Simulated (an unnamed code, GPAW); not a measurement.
# butadiene-1,4-dithiol between two Ni chains: relaxation, then transmission at several levels, part 2 of 3

Aim: the conductance of butadiene-1,4-dithiol between two Ni chains after relaxation, and whether geometry, basis or functional moves it most.

GPAW 26.7.0 and the unnamed code; unnamed-code plane waves; relaxation of the junction with the lead ends held; PAW set soft_1 (the session's first sound run).

So far, conductance (G₀): step 3 (plane waves, PBE) 0.754.

## 4. Double-zeta polarised basis

Localised orbitals split the wire into layers that couple to their neighbours alone, which is what the Green's function method needs; double zeta with polarisation is the usual level for numbers.

This step: GPAW LCAO, PAW setups; Landauer transmission from Green's functions with principal layers (ASE), zero bias (GPAW 26.7.0).

The input, run.py:

```python
import json
import numpy as np
from ase import Atoms
from ase.transport.calculators import TransportCalculator
from gpaw import GPAW, FermiDirac
from gpaw.lcao.tools import get_lcao_hamiltonian
from scipy.linalg import eigh

# The junction with lead layers at both ends, along the third cell vector
device = Atoms(
    ['Ni', 'Ni', 'Ni', 'Ni', 'Ni', 'Ni', 'Ni', 'Ni', 'S', 'H', 'C', 'C', 'H', 'H', 'C', 'C', 'H', 'S', 'Ni', 'Ni', 'Ni', 'Ni', 'Ni', 'Ni', 'Ni', 'Ni'],
    positions=[
        [5.50999, 4.50000, 1.08000],
        [5.50999, 4.50000, 3.24000],
        [5.50999, 4.50000, 5.40000],
        [5.50999, 4.50000, 7.56000],
        [5.50999, 4.50000, 9.72000],
        [5.50999, 4.50000, 11.88000],
        [4.49237, 3.75597, 13.68832],
        [5.26269, 4.49641, 15.62419],
        [3.98998, 4.71430, 17.26941],
        [6.48716, 4.55044, 19.14697],
        [4.35250, 4.53286, 18.93933],
        [5.52942, 4.49939, 19.67319],
        [3.41906, 4.47079, 19.51122],
        [7.65757, 4.42289, 21.25681],
        [5.54657, 4.41199, 21.08989],
        [6.72181, 4.37418, 21.82611],
        [4.58832, 4.36065, 21.61517],
        [7.07533, 4.18122, 23.49701],
        [5.79865, 4.43250, 25.13397],
        [6.59832, 5.11821, 27.08228],
        [5.50999, 4.50000, 28.90212],
        [5.50999, 4.50000, 31.06212],
        [5.50999, 4.50000, 33.22212],
        [5.50999, 4.50000, 35.38212],
        [5.50999, 4.50000, 37.54212],
        [5.50999, 4.50000, 39.70212]],
    cell=[[11.01999, 0.0, 0.0], [0.0, 9.0, 0.0], [0.0, 0.0, 40.78212]],
    pbc=True,
    magmoms=[1.0, 1.0, 1.0, 1.0, 1.0, 1.0, 1.0, 1.0, 0.0, 0.0, 0.0, 0.0, 0.0, 0.0, 0.0, 0.0, 0.0, 0.0, 1.0, 1.0, 1.0, 1.0, 1.0, 1.0, 1.0, 1.0])

# One principal layer of the lead: the first 5 atoms of the device
lead = Atoms(
    ['Ni', 'Ni', 'Ni', 'Ni', 'Ni'],
    positions=[
        [5.50999, 4.50000, 1.08000],
        [5.50999, 4.50000, 3.24000],
        [5.50999, 4.50000, 5.40000],
        [5.50999, 4.50000, 7.56000],
        [5.50999, 4.50000, 9.72000]],
    cell=[[11.01999, 0.0, 0.0], [0.0, 9.0, 0.0], [0.0, 0.0, 10.8]],
    pbc=True,
    magmoms=[1.0, 1.0, 1.0, 1.0, 1.0])

settings = dict(mode='lcao', basis='dzp', xc='PBE', h=0.18,
                occupations=FermiDirac(0.1), maxiter=250,
                mixer=dict(beta=0.05, nmaxold=8, weight=100.0),
                convergence=dict(density=0.0001))
energies = np.arange(-2, 2 + 1e-9, 0.025)
eta = 0.0001
n1, n2 = 1, 1
# k and -k transmit alike, so half of the mesh across the current serves
mesh = [(i, j) for i in range(n1) for j in range(n2) if (i, j) <= (-i % n1, -j % n2)]
weights = np.array([1 if (i, j) == (-i % n1, -j % n2) else 2 for i, j in mesh]) / (n1 * n2)


def ground_state(atoms, size, txt):
    atoms.calc = GPAW(kpts={'size': size, 'gamma': True}, symmetry={'tolerance': 1e-3}, txt=txt, **settings)
    atoms.get_potential_energy()
    return atoms.calc.get_fermi_level()


def blocks(atoms, fermi, points, nz, cells):
    """H - E_F S and S between cell 0 and the cells above it, at each point across the current."""
    kz = np.arange(nz) / nz
    calc = atoms.calc.fixed_density(kpts=[(*k, z) for k in points for z in kz], symmetry='off', txt=None)
    H, S = get_lcao_hamiltonian(calc)
    H = (H - fermi * S).reshape(len(H), len(points), nz, *S.shape[1:])
    S = S.reshape(H.shape[1:])
    phases = [np.exp(-2j * np.pi * kz * R) / nz for R in cells]
    return [(np.einsum('skzij,z->ksij', H, p), np.einsum('kzij,z->kij', S, p)) for p in phases]


def pair(a, b):
    return np.block([[a, b], [b.T.conj(), a]])


def count_channels(h, s, cells, nk=240):
    """Half the number of times that the lead's bands cross each energy, unfolded to its shortest repeat."""
    b = len(h) // cells
    bands = []
    for k in (np.arange(nk + 1) + 0.5) / nk:
        hk, sk = h[:b, :b].copy(), s[:b, :b].copy()
        for R in range(1, cells):
            phase, block = np.exp(2j * np.pi * k * R), slice(R * b, (R + 1) * b)
            hk += h[:b, block] * phase + (h[:b, block] * phase).T.conj()
            sk += s[:b, block] * phase + (s[:b, block] * phase).T.conj()
        w, u = eigh(sk)
        x = u[:, w > 1e-5] / w[w > 1e-5]**0.5  # drop near-dependent combinations
        bands.append(np.r_[eigh(x.T.conj() @ hk @ x, eigvals_only=True), [1e9] * (w <= 1e-5).sum()])
    below = np.array(bands)[:, :, None] < energies
    return (below[1:] != below[:-1]).sum((0, 1)) / 2


fermi_lead = ground_state(lead, (1, 1, 11), 'lead.txt')
fermi_device = ground_state(device, (1, 1, 2), 'device.txt')
T, channels, eigen, tail, misfit, shifts = [], [], [], 0.0, 0.0, []
for first in range(0, len(mesh), 82):
    points = [(i / n1, j / n2) for i, j in mesh[first:first + 82]]
    (H0k, S0k), (H1k, S1k), (H2k, _) = blocks(lead, fermi_lead, points, 5, range(3))
    [(Hk, Sk)] = blocks(device, fermi_device, points, 2, [0])
    tail = max(tail, abs(H2k).max())
    for H0, S0, H1, S1, H, S in zip(H0k, S0k, H1k, S1k, Hk, Sk):
        n = len(S0)
        # Shift the lead onto the potential of the device's first layer
        shift = ((H[:, 0, 0] - H0[:, 0, 0]) / S0[0, 0]).real.mean()
        shifts.append(shift)
        misfit = max(misfit, abs(H[:, :n, :n] - H0 - shift * S0).max())
        Tk, Ck, Ek = [], [], []
        for s in range(len(H)):
            t = s % len(H0)  # a lead without moments serves both spins
            h1, s1 = pair(H0[t] + shift * S0, H1[t] + shift * S1), pair(S0, S1)
            leads = dict(h1=h1, s1=s1, energies=energies, eta=eta, eta1=eta, eta2=eta)
            calc = TransportCalculator(h=H[s], s=S, eigenchannels=3, **leads)
            Tk.append(calc.get_transmission())
            Ek.append(np.sort(calc.eigenchannels_ne, axis=0)[::-1])
            Ck.append(count_channels(h1, s1, 10))
        T.append(Tk)
        channels.append(Ck)
        eigen.append(Ek)
T, channels = np.array(T), np.array(channels)
mean, open_channels = np.einsum('kse,k->se', T, weights), np.einsum('kse,k->se', channels, weights)

print(f'basis functions: device {len(S)}, principal layer {n}')
print(f'Fermi level: lead {fermi_lead:.4f} eV, device {fermi_device:.4f} eV; lead shifted by {np.mean(shifts):.4f} eV')
print(f'largest coupling past the next layer {tail:.2e} eV, largest misfit of the first layer {misfit:.3f} eV')
print('  E-E_F (eV)   ' + 'T up        T down      channels up  channels down')
for e, t, c in zip(energies, mean.T, open_channels.T):
    print(f'{e:10.3f}  ', *[f'{x:11.4e}' for x in t], *[f'{x:9.4f}' for x in c])

kT = 8.617333e-5 * 300
fine = np.linspace(energies[0], energies[-1], 4001)
both = np.exp(np.interp(fine, energies, np.log(np.maximum(mean.sum(0) * 2 / len(mean), 1e-30))))
fermi = lambda mu: 1 / (1 + np.exp(np.clip((fine - mu) / kT, -200, 200)))
slope = fermi(0) * (1 - fermi(0)) / kT
G = np.trapezoid(both * slope, fine) / 2
seebeck = -np.trapezoid(both * slope * fine, fine) / (2 * G * 300) * 1e6
print(f'conductance at 300 K: {G:.5g} G0 a cell; thermopower {seebeck:.4g} uV/K')
bias = [0.1, 0.2, 0.5, 1.0, 1.5, 2.0]
current = [38.74 * np.trapezoid(both * (fermi(V / 2) - fermi(-V / 2)), fine) for V in bias]
for V, I in zip(bias, current):
    print(f'current from the zero-bias T(E) at {V} V: {I:.5g} uA')
zero = abs(energies).argmin()
json.dump(dict(energies=energies.tolist(), T=mean.tolist(), channels=open_channels.tolist(), G=G, seebeck=seebeck,
               bias=bias, current=current, tail=tail, misfit=misfit, shift=np.mean(shifts), n_device=len(S), n_lead=n,
               fermi=[fermi_lead, fermi_device], energy=device.get_potential_energy(),
               moments=device.get_magnetic_moments().tolist(), mesh=mesh, weights=weights.tolist(),
               T_k=T[:, :, zero].tolist(), eigen=np.array(eigen[0]).tolist()), open('result.json', 'w'))
```

Started as:

```sh
OMP_NUM_THREADS=1 OPENBLAS_NUM_THREADS=1 python run.py
```

Numbers from this step:

* conductance: 0.6026 G₀
* largest coupling past the next principal layer: 1.00e-5 eV
* largest misfit of the first principal layer: 0.1164 eV
* shift that aligns the lead: 0.002828 eV
* basis functions of the junction: 530
* basis functions of a principal layer: 135
* transmission at the Fermi level, spin up: 0.4302
* transmission at the Fermi level, spin down: 0.6871

Each spin. Table of transmission, zone mean by energy, zero at the Fermi level:

```tsv
energy (eV)	T, spin up	T, spin down
-2.000	0.433	0.00349
-1.900	0.457	0.0132
-1.800	0.359	0.00359
-1.700	0.226	0.00208
-1.600	0.735	0.00203
-1.575	0.851	0.00218
-1.500	0.180	0.00333
-1.400	0.0721	0.00827
-1.300	0.106	0.0290
-1.200	0.272	0.411
-1.150	0.602	0.994
-1.125	0.885	0.916
-1.100	0.320	0.832
-1.050	0.978	0.830
-1.000	0.584	0.919
-0.900	0.0659	0.971
-0.875	0.672	0.931
-0.800	0.0556	0.456
-0.700	0.00917	0.167
-0.600	0.0233	0.0835
-0.500	0.0379	0.0685
-0.400	0.0589	0.163
-0.300	0.104	0.532
-0.200	0.249	0.984
-0.100	0.874	0.661
-0.075	0.996	0.630
0.000	0.430	0.687
0.100	0.112	0.914
0.200	0.0457	0.572
0.300	0.0239	0.396
0.400	0.0146	0.993
0.500	0.00990	0.334
0.600	0.00727	0.138
0.700	0.00570	0.0753
0.800	0.00471	0.0329
0.900	0.00409	0.0183
1.000	0.00371	0.0119
1.100	0.00351	0.00875
1.200	0.00344	0.00709
1.300	0.00348	0.00625
1.400	0.00357	0.00591
1.500	0.00345	0.00595
1.600	7.7e-4	0.00628
1.700	0.0182	0.00648
1.800	0.0174	4.4e-4
1.900	0.0269	0.0291
2.000	0.165	0.0427
```

Not self-consistent under bias; the bias window is split evenly. The current through one cell, from the zero-bias transmission by bias:

```tsv
bias (V)	current through one cell, from the zero-bias transmission (μA)
0.100	4.73
0.200	9.53
0.500	20.9
1.000	31.2
1.500	34.8
2.000	44.5
```

The transmission of the three most open eigenchannels by energy, zero at the Fermi level:

```tsv
energy (eV)	channel 1 up	channel 2 up	channel 3 up	channel 1 down	channel 2 down	channel 3 down
-2.000	0.431	0.00291	3.1e-5	0.00349	0	0
-1.800	0.356	0.00293	9.3e-5	0.00354	5.1e-5	5.3e-12
-1.600	0.730	0.00449	1.8e-4	0.00164	3.9e-4	1.3e-9
-1.400	0.0646	0.00743	9.6e-5	0.00493	0.00334	3.4e-7
-1.200	0.254	0.0182	8.5e-5	0.406	0.00524	2.9e-6
-1.000	0.581	0.00278	1.4e-4	0.908	0.0115	5.1e-5
-0.800	0.0555	1.2e-4	4.4e-6	0.405	0.0507	1.8e-5
-0.600	0.0233	0	0	0.0622	0.0212	7.7e-5
-0.400	0.0589	0	0	0.155	0.00804	9.9e-6
-0.200	0.249	0	0	0.983	7.8e-4	8.4e-6
0.000	0.430	0	0	0.687	2.3e-5	9.6e-6
0.200	0.0457	0	0	0.572	1.4e-5	4.8e-6
0.400	0.0146	0	0	0.993	1.2e-5	8.7e-7
0.600	0.00727	0	0	0.138	3.8e-6	3.7e-7
0.800	0.00471	0	0	0.0329	0	0
1.000	0.00371	0	0	0.0119	0	0
1.200	0.00344	0	0	0.00709	0	0
1.400	0.00357	0	0	0.00591	0	0
1.600	7.7e-4	9.3e-12	0	0.00628	0	0
1.800	0.0174	0	0	4.4e-4	3.2e-11	0
2.000	0.165	2.1e-4	1.7e-5	0.0427	1.2e-12	1.1e-12
```

Site moment by element, in μB:

```tsv
element	atoms	mean	spread (r.m.s.)	least	largest
Ni	16	1.14	0.11	0.87	1.21
S	2	0.03	0.00	0.03	0.03
H	4	0.00	0.00	0.00	0.00
C	4	0.00	0.00	0.00	0.01
```

The atoms farthest from the mean of their element:

```tsv
atom	x, y, z (Å)	site moment (μB)
Ni19	5.80, 4.43, 25.13	0.87
Ni8	5.26, 4.50, 15.62	0.87
Ni22	5.51, 4.50, 31.06	1.21
Ni5	5.51, 4.50, 9.72	1.21
Ni2	5.51, 4.50, 3.24	1.21
Ni25	5.51, 4.50, 37.54	1.21
Ni7	4.49, 3.76, 13.69	1.07
Ni20	6.60, 5.12, 27.08	1.07
```

At the Fermi level T is 0.559 against 0.845 in plane waves. Couplings past the next layer reach 1.0e-5 eV, small enough to drop; the matrix elements of the cell's first layer differ from the bulk lead's by up to 0.12 eV. That layer keeps its own values in the calculation, and only beyond it is the lead taken as perfect. The Fermi levels of lead and junction count from different zeros of potential, one for each periodic cell; with both set to zero, the small remaining shift is what aligns them. By hand: G = 0.6026 × 77.48 μS = 46.7 μS, a resistance of 21.4 kΩ; at 0.1 V a linear junction would pass 4.67 μA, and the integral over the bias window gives 4.73 μA.

## 5. Single-zeta polarised basis

The second zeta is dropped, the polarisation orbitals stay.

run.py, as its differences from that of step 4:

```diff
@@ -55,3 +55,3 @@
 
-settings = dict(mode='lcao', basis='dzp', xc='PBE', h=0.18,
+settings = dict(mode='lcao', basis='szp(dzp)', xc='PBE', h=0.18,
                 occupations=FermiDirac(0.1), maxiter=250,
```

This step gave:

```yaml
conductance: 0.4433 G₀
largest_coupling_past_the_next_principal_layer: 1.01e-5 eV
largest_misfit_of_the_first_principal_layer: 0.5061 eV
shift_that_aligns_the_lead: -0.04820 eV
basis_functions_of_the_junction: 310
basis_functions_of_a_principal_layer: 75
transmission_at_the_fermi_level_spin_up: 0.03630
transmission_at_the_fermi_level_spin_down: 0.8565
```

Each spin. Transmission, zone mean against energy, zero at the Fermi level:

```tsv
energy (eV)	T, spin up	T, spin down
-2.000	0.880	0.00891
-1.900	0.801	0.0119
-1.800	0.991	0.00150
-1.700	0.119	0.00181
-1.600	0.0531	0.00281
-1.500	0.323	0.00669
-1.400	0.0509	0.0217
-1.300	0.492	0.0843
-1.275	0.950	0.130
-1.200	1.33	0.724
-1.175	0.109	0.991
-1.100	0.465	0.540
-1.000	0.108	0.547
-0.900	0.0690	0.566
-0.800	0.0145	0.326
-0.700	0.0294	0.227
-0.600	0.0676	0.00858
-0.500	0.132	0.00639
-0.400	0.345	0.0179
-0.300	0.996	0.148
-0.200	0.293	0.280
-0.100	0.0845	0.859
0.000	0.0363	0.857
0.100	0.0196	0.511
0.200	0.0123	0.617
0.300	0.00862	0.296
0.400	0.00656	0.900
0.425	0.00619	0.989
0.500	0.00534	0.479
0.600	0.00462	0.213
0.700	0.00421	0.0883
0.800	0.00400	0.0384
0.900	0.00394	0.0226
1.000	0.00384	0.0161
1.100	0.00196	0.0131
1.200	0.0100	0.0120
1.300	0.0102	0.0117
1.400	0.0260	0.0178
1.500	0.0647	0.0287
1.600	0.142	0.0843
1.700	0.319	0.182
1.800	0.679	0.381
1.900	0.993	0.725
1.925	0.999	0.818
2.000	0.872	0.994
```

The conductance, 0.443 G₀, lies 26 % below that of the dzp run. The first layer now differs from the lead by 0.51 eV after a shift of -0.048 eV, a far poorer match of lead and junction than at the start, whatever the conductance shows.

## 6. Minimal basis

One function for each valence shell of the setup, as for a first survey of a large system.

run.py, as its differences from that of step 5:

```diff
@@ -55,3 +55,3 @@
 
-settings = dict(mode='lcao', basis='szp(dzp)', xc='PBE', h=0.18,
+settings = dict(mode='lcao', basis='sz(dzp)', xc='PBE', h=0.18,
                 occupations=FermiDirac(0.1), maxiter=250,
```

Numbers from this step:

```yaml
conductance: 0.2888 G₀
largest_coupling_past_the_next_principal_layer: 1.02e-5 eV
largest_misfit_of_the_first_principal_layer: 0.5267 eV
shift_that_aligns_the_lead: -0.04083 eV
basis_functions_of_the_junction: 220
basis_functions_of_a_principal_layer: 60
transmission_at_the_fermi_level_spin_up: 0.008597
transmission_at_the_fermi_level_spin_down: 0.4869
```

Each spin. The transmission, zone mean by energy, zero at the Fermi level:

```tsv
energy (eV)	T, spin up	T, spin down
-2.000	0.901	0.00324
-1.900	0.532	0.00140
-1.800	0.0484	0.00113
-1.700	0.0485	0.00183
-1.600	0.264	0.00305
-1.550	1.01	0.00700
-1.500	0.999	0.0156
-1.400	0.208	0.0756
-1.325	0.277	0.325
-1.300	0.0932	0.585
-1.200	0.0413	0.465
-1.100	0.127	0.388
-1.050	0.785	0.443
-1.000	0.0639	0.524
-0.900	0.0668	0.489
-0.800	0.0334	0.105
-0.700	0.110	0.0138
-0.600	0.278	0.167
-0.500	0.969	0.0119
-0.400	0.275	0.0340
-0.300	0.0681	0.0898
-0.200	0.0272	0.0345
-0.100	0.0141	0.198
0.000	0.00860	0.487
0.050	0.00702	0.980
0.100	0.00587	0.891
0.175	0.00466	0.986
0.200	0.00436	0.643
0.300	0.00347	0.217
0.400	0.00291	0.939
0.500	0.00256	0.428
0.600	0.00234	0.188
0.700	0.00218	0.0703
0.800	0.00202	0.0296
0.900	0.00163	0.0174
1.000	6.9e-7	0.0124
1.100	0.00929	0.00995
1.200	0.00732	0.00799
1.300	0.0126	0.0205
1.400	0.0369	0.0215
1.500	0.0826	0.0540
1.600	0.180	0.115
1.700	0.412	0.237
1.800	0.829	0.478
1.875	1.000	0.755
1.900	0.988	0.847
2.000	0.772	0.993
```

The conductance, 0.289 G₀, lies 52 % below that of the dzp run. One computed point stands apart from its neighbours (T = 0.199 at 0.125 eV, between 0.449 and 0.432), which enters the thermal average. The first layer now differs from the lead by 0.53 eV after a shift of -0.041 eV, a far poorer match of lead and junction than at the start, whatever the conductance shows.

## 7. revPBE in the dzp basis: xc = "revPBE"

Back in the dzp basis, the functional changes from PBE to revPBE, to set the spread between functionals beside that between bases.

run.py, as its differences from that of step 6:

```diff
@@ -55,3 +55,3 @@
 
-settings = dict(mode='lcao', basis='sz(dzp)', xc='PBE', h=0.18,
+settings = dict(mode='lcao', basis='dzp', xc='revPBE', h=0.18,
                 occupations=FermiDirac(0.1), maxiter=250,
```

Numbers from this step:

- conductance: 0.5535 G₀
- largest coupling past the next principal layer: 9.86e-6 eV
- largest misfit of the first principal layer: 0.3739 eV
- shift that aligns the lead: -0.03080 eV
- basis functions of the junction: 530
- basis functions of a principal layer: 135
- transmission at the Fermi level, spin up: 0.3373
- transmission at the Fermi level, spin down: 0.7592

The conductance, 0.553 G₀, lies 8.2 % below that of the dzp run. The first layer now differs from the lead by 0.37 eV after a shift of -0.031 eV, a far poorer match of lead and junction than at the start, whatever the conductance shows.

## 8. Cost and result by level

Times are wall times on the hardware named with each run. The runs compared:

```tsv
no.	run	conductance (G₀)	time	memory (GiB)
1	pw PBE	0.7543	12 min	6.6
2	dzp	0.6026	-	-
3	szp	0.4433	-	-
4	sz	0.2888	-	-
5	dzp revPBE	0.5535	-	-
```

## 9. Without the relaxation

The dzp basis with PBE on the structure as first built shows what the relaxation was worth.

run.py, as its differences from that of step 7:

```diff
@@ -18,16 +18,16 @@
         [5.50999, 4.50000, 11.88000],
-        [4.49237, 3.75597, 13.68832],
-        [5.26269, 4.49641, 15.62419],
-        [3.98998, 4.71430, 17.26941],
-        [6.48716, 4.55044, 19.14697],
-        [4.35250, 4.53286, 18.93933],
-        [5.52942, 4.49939, 19.67319],
-        [3.41906, 4.47079, 19.51122],
-        [7.65757, 4.42289, 21.25681],
-        [5.54657, 4.41199, 21.08989],
-        [6.72181, 4.37418, 21.82611],
-        [4.58832, 4.36065, 21.61517],
-        [7.07533, 4.18122, 23.49701],
-        [5.79865, 4.43250, 25.13397],
-        [6.59832, 5.11821, 27.08228],
+        [5.50999, 4.50000, 14.04000],
+        [5.50999, 4.50000, 16.20000],
+        [3.72087, 4.49999, 17.53114],
+        [6.19503, 4.50000, 18.99412],
+        [4.09612, 4.49999, 19.21957],
+        [5.35355, 4.50000, 19.68394],
+        [3.25000, 4.49999, 19.90104],
+        [7.76999, 4.49999, 20.88108],
+        [5.66644, 4.50000, 21.09819],
+        [6.92387, 4.49999, 21.56255],
+        [4.82496, 4.50000, 21.78800],
+        [7.29912, 4.49999, 23.25099],
+        [5.50999, 4.50000, 24.58212],
+        [5.50999, 4.50000, 26.74212],
         [5.50999, 4.50000, 28.90212],
@@ -55,3 +55,3 @@
 
-settings = dict(mode='lcao', basis='dzp', xc='revPBE', h=0.18,
+settings = dict(mode='lcao', basis='dzp', xc='PBE', h=0.18,
                 occupations=FermiDirac(0.1), maxiter=250,
```

[end of part 2 of 3]

[Logs are printed without paths, hosts, clocks, repeated set-up lines and the standing remarks that a program may print on its own settings, such as how far it seeks lower states.]

[Hosts, paths, dates, database ids (printed as entryN), source tags and the programs' standing remarks are cut or masked in the printed files.]
